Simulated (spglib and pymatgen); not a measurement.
## Tb2SiO5: a form to analyse

The cell below is in an arbitrary setting: basis, origin, orientation and order of atoms are not standard.

```
CELL_PARAMETERS angstrom
     -2.53871    -6.59503     6.53976
    -10.29422     4.55015     3.68159
     -8.03554     4.44706    -2.84927
ATOMIC_POSITIONS crystal
  O  0.91261 0.64000 0.53963
  O  0.11791 0.41710 0.53243
  O  0.42371 0.71460 0.95203
  O  0.73671 0.25060 0.10803
  O  0.65671 0.98160 0.48243
  O  0.96251 0.07250 0.10863
  O  0.61791 0.18010 0.76943
  O  0.16781 0.88480 0.06623
  O  0.23671 0.10900 0.24963
  O  0.66781 0.61260 0.33843
  O  0.34371 0.14360 0.62843
  O  0.92671 0.44320 0.99353
  O  0.46251 0.83550 0.34563
  O  0.15371 0.71620 0.97773
  O  0.65371 0.80940 0.88453
  O  0.92371 0.27100 0.39563
  O  0.42671 0.53640 0.90033
  O  0.84371 0.00200 0.77003
  O  0.15671 0.53800 0.92603
  O  0.41261 0.36780 0.81183
  Si 0.02411 0.98090 0.78593
  Si 0.52411 0.80390 0.96293
  Si 0.55631 0.27170 0.09213
  Si 0.05631 0.44870 0.91513
  Tb 0.98081 0.57670 0.10863
  Tb 0.48081 0.29470 0.39063
  Tb 0.08541 0.20570 0.88733
  Tb 0.49501 0.04690 0.99073
  Tb 0.99501 0.79610 0.24153
  Tb 0.59961 0.67590 0.76943
  Tb 0.58541 0.45650 0.63653
  Tb 0.09961 0.95790 0.48743
```

Problem. What is the symmetry of this crystal? Give space group, standard cell and sites.

Solution. Monoclinic, point group 2/m, Pearson symbol mP32; the primitive cell holds 32 atoms. Sites, in one of the equivalent choices of origin:

Space group P2₁/c (No. 14); a = 9.071 Å, b = 6.911 Å, c = 6.704 Å, α = 90.00°, β = 106.61°, γ = 90.00°

| atom | site | symmetry | x | y | z |
|---|---|---|---|---|---|
| Tb | 4e | 1 | 0.3800 | 0.8590 | 0.0706 |
| Tb | 4e | 1 | 0.0277 | 0.8746 | 0.2325 |
| Si | 4e | 1 | 0.2985 | 0.4115 | 0.0324 |
| O | 4e | 1 | 0.7067 | 0.4292 | 0.1532 |
| O | 4e | 1 | 0.3987 | 0.2218 | 0.0322 |
| O | 4e | 1 | 0.8842 | 0.1185 | 0.0565 |
| O | 4e | 1 | 0.1143 | 0.1361 | 0.4919 |
| O | 4e | 1 | 0.6286 | 0.0466 | 0.2651 |

Structure: Materials Project mp-1208518, relaxed with DFT. (spglib and pymatgen; tolerance 0.01 Å.)
